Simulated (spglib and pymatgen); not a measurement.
A powder of K(AsRh)₂ is tetragonal.

Simulated powder pattern, Cu Kα, λ = 1.54184 Å (kinematic, ideal powder, no thermal factors, no anomalous dispersion; the 18 strongest lines at most, above 1 %, up to 2θ = 90°):

| 2θ (°) | I/Imax (%) |
|---|---|
| 13.21 | 100 |
| 23.18 | 6.2 |
| 26.60 | 6.6 |
| 29.96 | 43 |
| 34.37 | 38 |
| 41.76 | 46 |
| 45.28 | 32 |
| 47.37 | 16 |
| 52.15 | 34 |
| 54.80 | 5.4 |
| 55.25 | 14 |
| 65.96 | 10.0 |
| 67.61 | 5.4 |
| 73.73 | 8.6 |
| 76.54 | 6.5 |
| 81.18 | 13 |
| 87.60 | 6.3 |
| 88.80 | 15 |

Index the lines and give the lattice centring and cell parameters.

Centring I, a = b = 4.0057 Å, c = 13.4020 Å, α = β = γ = 90.00°. Lines: 13.21° (002), 23.18° (101), 26.60° (004), 29.96° (103), 34.37° (112), 41.76° (114), 45.28° (200), 47.37° (202), 52.15° (116), 54.80° (008), 55.25° (213), 65.96° (220), 67.61° (222), 73.73° (208), 76.54° (312), 81.18° (314), 87.60° (2 0 10), 88.80° (316). The structure behind the pattern has space group I4/mmm (No. 139); the lines alone need not fix it.

Coordinates from mp-34232 of the Materials Project (computed, not measured). (spglib and pymatgen; tolerance 0.01 Å.)
